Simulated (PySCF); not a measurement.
CH6O2Si (SMILES CO[SiH2]O), singlet, at a GFN2-xTB geometry; PBE0/6-31G, IEF-PCM(dimethylsulfoxide) in PySCF.

The PySCF input:
```python
from pyscf import gto, scf, dft, solvent

mol = gto.M(
    atom='''
Si    0.415233   -0.502975   -0.403777
O     1.869958   -0.217209    0.242710
O    -0.576063    0.521906    0.383651
C    -1.947484    0.677236    0.204622
H     0.051116   -1.895028   -0.148793
H     0.454579   -0.199994   -1.833410
H     1.960916    0.460693    0.907947
H    -2.177493    0.964345   -0.824351
H    -2.477989   -0.250733    0.431917
H    -2.290646    1.461370    0.880952
''',
    basis='6-31g',
    charge=0,
    spin=0,
    verbose=4,
)

mf = dft.RKS(mol)
mf.xc = 'pbe0'
mf = mf.PCM()
mf.with_solvent.method = 'IEF-PCM'
mf.with_solvent.eps = 46.826
mf.with_solvent.vdw_scale = 1.4
mf.kernel()
```

Output, abridged:

```
PySCF version 2.14.0

[INPUT] verbose = 4
[INPUT] num. atoms = 10
[INPUT] num. electrons = 42
[INPUT] charge = 0
[INPUT] spin (= nelec alpha-beta = 2S) = 0
[INPUT] symmetry False subgroup None
[INPUT] Mole.unit = angstrom
[INPUT] Symbol           X                Y                Z      unit          X                Y                Z       unit  Magmom
[INPUT]  1 Si     0.415233000000  -0.502975000000  -0.403777000000 AA    0.784676647882  -0.950484997503  -0.763027945399 Bohr   0.0
[INPUT]  2 O      1.869958000000  -0.217209000000   0.242710000000 AA    3.533708484439  -0.410465521791   0.458655427693 Bohr   0.0
[INPUT]  3 O     -0.576063000000   0.521906000000   0.383651000000 AA   -1.088601300495   0.986259402767   0.724995317416 Bohr   0.0
[INPUT]  4 C     -1.947484000000   0.677236000000   0.204622000000 AA   -3.680211391972   1.279790561696   0.386679539061 Bohr   0.0
[INPUT]  5 H      0.051116000000  -1.895028000000  -0.148793000000 AA    0.096595240583  -3.581083918382  -0.281178019252 Bohr   0.0
[INPUT]  6 H      0.454579000000  -0.199994000000  -1.833410000000 AA    0.859029811979  -0.377933886556  -3.464642774039 Bohr   0.0
[INPUT]  7 H      1.960916000000   0.460693000000   0.907947000000 AA    3.705594193278   0.870583597504   1.715771165620 Bohr   0.0
[INPUT]  8 H     -2.177493000000   0.964345000000  -0.824351000000 AA   -4.114865408158   1.822347939594  -1.557797620511 Bohr   0.0
[INPUT]  9 H     -2.477989000000  -0.250733000000   0.431917000000 AA   -4.682720549685  -0.473816700391   0.816204838544 Bohr   0.0
[INPUT] 10 H     -2.290646000000   1.461370000000   0.880952000000 AA   -4.328693588330   2.761589066656   1.664758008888 Bohr   0.0

nuclear repulsion = 183.820923905788
number of shells = 34
number of NR pGTOs = 136
number of NR cGTOs = 52
basis = 6-31g
ecp = {}

******** <class 'pyscf.solvent._attach_solvent.PCMRKS'> ********
method = PCMRKS
initial guess = minao
damping factor = 0
level_shift factor = 0
DIIS = <class 'pyscf.scf.diis.CDIIS'>
diis_start_cycle = 1
diis_space = 8
diis_damp = 0
SCF conv_tol = 1e-09
SCF conv_tol_grad = None
SCF max_cycles = 50
direct_scf = True
direct_scf_tol = 1e-13
XC library pyscf.dft.libxc version 7.1.2
    S. Lehtola, C. Steigemann, M. J. T. Oliveira, and M. A. L. Marques,  SoftwareX 7, 1–5 (2018)
XC functionals = pbe0
    C. Adamo and V. Barone,  J. Chem. Phys. 110, 6158 (1999)
    M. Ernzerhof and G. E. Scuseria,  J. Chem. Phys. 110, 5029 (1999)
radial grids:
    Treutler-Ahlrichs [JCP 102, 346 (1995); DOI:10.1063/1.469408] (M4) radial grids

becke partition: Becke, JCP 88, 2547 (1988); DOI:10.1063/1.454033
pruning grids: <function nwchem_prune>
grids dens level: 3
symmetrized grids: False
atomic radii adjust function: <function treutler_atomic_radii_adjust>
small_rho_cutoff = 0
******** <class 'pyscf.solvent.pcm.PCM'> (In testing) ********

WARN: PCM is an experimental feature. It is still in testing.
Features and APIs may be changed in the future.

lebedev_order = 29 (302 grids per sphere)
eps = 46.826
frozen = False
Set gradient conv threshold to 3.16228e-05
Initial guess from minao.
tot grids = 120312
PCM E_diel = -9.3846109756333e-05
Solvent Energy = -9.3846109756333e-05
init E= -481.655275864163
  HOMO = -0.333145596417203  LUMO = -0.0110249093274859  gap/eV = 8.76535
PCM E_diel = -0.00989128509462273
Solvent Energy = -0.00989128509462273
cycle= 1 E= -481.080744188163  delta_E= 0.575  |g|= 0.884  |ddm|= 2.75
  HOMO = -0.164112506301788  LUMO = 0.053240299034647  gap/eV = 5.91447
PCM E_diel = -0.00395391832777826
Solvent Energy = -0.00395391832777826
cycle= 2 E= -480.901703369625  delta_E= 0.179  |g|= 1.31  |ddm|= 1.89
  HOMO = -0.293438829433464  LUMO = 0.0298954913904161  gap/eV = 8.79838
PCM E_diel = -0.00602081565493873
Solvent Energy = -0.00602081565493873
cycle= 3 E= -481.231299979187  delta_E= -0.33  |g|= 0.0413  |ddm|= 1.21
  HOMO = -0.287662792018504  LUMO = 0.0331070332352228  gap/eV = 8.72859
PCM E_diel = -0.00595752284396281
Solvent Energy = -0.00595752284396281
cycle= 4 E= -481.231463494777  delta_E= -0.000164  |g|= 0.0346  |ddm|= 0.0641
  HOMO = -0.290026972484673  LUMO = 0.0332028796626507  gap/eV = 8.79553
PCM E_diel = -0.00590344114277847
Solvent Energy = -0.00590344114277847
cycle= 5 E= -481.231690838965  delta_E= -0.000227  |g|= 0.00523  |ddm|= 0.0279
  HOMO = -0.289772362502089  LUMO = 0.0330093134606946  gap/eV = 8.78334
PCM E_diel = -0.00591342122054229
Solvent Energy = -0.00591342122054229
cycle= 6 E= -481.231696413141  delta_E= -5.57e-06  |g|= 0.00143  |ddm|= 0.00598
  HOMO = -0.289916748453129  LUMO = 0.0329913661491639  gap/eV = 8.78678
PCM E_diel = -0.0059136494978348
Solvent Energy = -0.0059136494978348
cycle= 7 E= -481.231696944207  delta_E= -5.31e-07  |g|= 0.000231  |ddm|= 0.00155
  HOMO = -0.289884381002024  LUMO = 0.0330188142605452  gap/eV = 8.78664
PCM E_diel = -0.00591306481526052
Solvent Energy = -0.00591306481526052
cycle= 8 E= -481.231696960985  delta_E= -1.68e-08  |g|= 2.95e-05  |ddm|= 0.000361
  HOMO = -0.289889258240368  LUMO = 0.0330124179649764  gap/eV = 8.78660
PCM E_diel = -0.00591308921350958
Solvent Energy = -0.00591308921350958
cycle= 9 E= -481.2316969613  delta_E= -3.16e-10  |g|= 3.34e-06  |ddm|= 5.7e-05
  HOMO = -0.289888355156182  LUMO = 0.0330129484226469  gap/eV = 8.78659
PCM E_diel = -0.00591306010543233
Solvent Energy = -0.00591306010543233
Extra cycle  E= -481.2316969613  delta_E= 2.27e-13  |g|= 3.91e-06  |ddm|= 6.61e-06
converged SCF energy = -481.2316969613
```
